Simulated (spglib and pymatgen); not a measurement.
# ErAgSn in P6₃mc

Space group P6₃mc (No. 186); a = b = 4.6728 Å, c = 7.3559 Å, α = β = 90.00°, γ = 120.00°

```json
[
 {"atom": "Er", "site": "2a", "symmetry": "3m.", "x": "0.0000", "y": "0.0000", "z": "0.2447"},
 {"atom": "Ag", "site": "2b", "symmetry": "3m.", "x": "0.3333", "y": "0.6667", "z": "0.0636"},
 {"atom": "Sn", "site": "2b", "symmetry": "3m.", "x": "0.3333", "y": "0.6667", "z": "0.4647"}
]
```

**Question.** Generate every atomic position in the conventional cell.

**Answer.** 6 atoms, in fractional coordinates:

```json
[
 {"atom": "Er", "x": "0.0000", "y": "0.0000", "z": "0.2447"},
 {"atom": "Er", "x": "0.0000", "y": "0.0000", "z": "0.7447"},
 {"atom": "Ag", "x": "0.3333", "y": "0.6667", "z": "0.0636"},
 {"atom": "Ag", "x": "0.6667", "y": "0.3333", "z": "0.5636"},
 {"atom": "Sn", "x": "0.3333", "y": "0.6667", "z": "0.4647"},
 {"atom": "Sn", "x": "0.6667", "y": "0.3333", "z": "0.9647"}
]
```

Coordinates from mp-569724 of the Materials Project (computed, not measured). (spglib and pymatgen; tolerance 0.01 Å.)
